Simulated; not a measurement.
# MgO structure problem

```cif
data_Mg4O4
_chemical_formula_sum 'O4 Mg4'
_space_group_name_H-M_alt 'F-43m'
_space_group_IT_number 216
_space_group_name_Hall 'F -4 2 3'
_cell_length_a 4.61243
_cell_length_b 4.61243
_cell_length_c 4.61243
_cell_angle_alpha 90.000
_cell_angle_beta 90.000
_cell_angle_gamma 90.000
loop_
_atom_site_label
_atom_site_type_symbol
_atom_site_symmetry_multiplicity
_atom_site_Wyckoff_symbol
_atom_site_fract_x
_atom_site_fract_y
_atom_site_fract_z
_atom_site_occupancy
O1 O 4 d 0.75000 0.75000 0.75000 1
Mg1 Mg 4 a 0.00000 0.00000 0.00000 1
```

**Question.** With the formal charges Mg +2, O -2, give the electrostatic site potentials and the Ewald energy per formula unit.

**Answer.** Ewald energy -47.24 eV per MgO (-4558 kJ/mol). Potentials: O (4d) 23.62 V, Mg (4a) -23.62 V (zero of potential: the cell average). This is the point-charge term alone, without repulsion, polarisation or covalency.

The structure was relaxed: PBE, not spin-polarised, no dispersion term. The cell is a decorated prototype, which may or may not be a known phase. By spglib and pymatgen, symprec 0.01 Å.
